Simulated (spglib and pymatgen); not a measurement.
**GdMgIn: one structure**

GdMgIn: hexagonal, a = 7.5586 Å, b = 7.5586 Å, c = 4.7027 Å, α = 90.00°, β = 90.00°, γ = 120.00°.

Q: Give the spacings of the planes (1 1 -2) and (3 -2 0) and the angle between them.

A: d(1 1 -2) = 1.996 Å, d(3 -2 0) = 2.474 Å, angle between normals 80.0°; both lie in the zone [-4 -6 -5].

Q: Compute d for (-2 1 3) and (012) and their interplanar angle.

A: d(-2 1 3) = 1.448 Å, d(012) = 2.213 Å, angle between normals 29.6°; both lie in the zone [-1 4 -2].

Q: Compute d for (233) and (0 1 -1) and their interplanar angle.

A: d(233) = 1.084 Å, d(0 1 -1) = 3.819 Å, angle between normals 100.1°; both lie in the zone [-3 1 1].

Coordinates from mp-1101056 of the Materials Project (computed, not measured). By spglib and pymatgen, symprec 0.01 Å.
